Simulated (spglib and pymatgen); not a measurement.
Space group P6₃ (No. 173); a = b = 10.217 Å, c = 5.935 Å, α = β = 90.00°, γ = 120.00°

| atom | site | symmetry | x | y | z |
|---|---|---|---|---|---|
| La | 6c | 1 | 0.3907 | 0.2531 | 0.2496 |
| Be | 2b | 3.. | 0.3333 | 0.6667 | 0.1623 |
| Al | 2a | 3.. | 0.0000 | 0.0000 | 0.0102 |
| S | 6c | 1 | 0.0756 | 0.2168 | 0.2664 |
| S | 6c | 1 | 0.1130 | 0.5933 | 0.0342 |
| S | 2b | 3.. | 0.6667 | 0.3333 | 0.0159 |

Task: Can this crystal be polar, piezoelectric or chiral, and how many independent tensor components has it?

Result: 
```
Property                                                                               Result
------------------------  -------------------------------------------------------------------
Point group                                                                                 6
Centre of inversion                                                                        no
Chiral (Sohncke) group                                                                    yes
Spontaneous polarisation                                                allowed, components z
Dielectric tensor                                       2 independent; non-zero ε11, ε22, ε33
Piezoelectric tensor                4 independent; non-zero d14, d15, d24, d25, d31, d32, d33
Elastic tensor            5 independent; non-zero C11, C12, C13, C22, C23, C33, C44, C55, C66
```

(Cartesian frame: a along x, b in the xy plane; Voigt indices.)

Coordinates from mp-1192025 of the Materials Project (computed, not measured). Worked out with spglib and pymatgen to 0.01 Å.
